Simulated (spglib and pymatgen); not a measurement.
Simulated powder pattern, Co Kα, λ = 1.79026 Å (kinematic, ideal powder, no thermal factors, no anomalous dispersion; the 14 strongest lines at most, above 1 %, up to 2θ = 90°):

| 2θ (°) | I/Imax (%) |
|---|---|
| 17.92 | 100 |
| 18.76 | 60 |
| 19.10 | 46 |
| 20.39 | 43 |
| 20.82 | 36 |
| 24.30 | 30 |
| 25.53 | 27 |
| 38.04 | 61 |
| 38.24 | 60 |
| 38.61 | 59 |
| 49.82 | 21 |
| 50.10 | 21 |
| 50.85 | 20 |
| 59.83 | 17 |

Problem. Pick the candidate that matches the pattern.
A. CsCl, Pm-3m (No. 221), a = b = c = 4.1437 Å, α = β = γ = 90.00°
B. MoCl5, P-1 (No. 2), a = 6.2259 Å, b = 6.7161 Å, c = 9.1421 Å, α = 108.79°, β = 90.82°, γ = 116.17°
C. MoP, P-6m2 (No. 187), a = b = 3.2348 Å, c = 3.1823 Å, α = β = 90.00°, γ = 120.00°
D. Si2Mo, I4/mmm (No. 139), a = b = 3.2043 Å, c = 7.8162 Å, α = β = γ = 90.00°

Solution. B, MoCl5, P-1 (No. 2), a = 6.2259 Å, b = 6.7161 Å, c = 9.1421 Å, α = 108.79°, β = 90.82°, γ = 116.17°

Other candidates: Si2Mo, DFT-relaxed, Materials Project mp-2592; CsCl, DFT-relaxed, Materials Project mp-22865; MoP, DFT-relaxed, Materials Project mp-219.

Structure: Materials Project mp-569436, relaxed with DFT. Worked out with spglib and pymatgen to 0.01 Å.
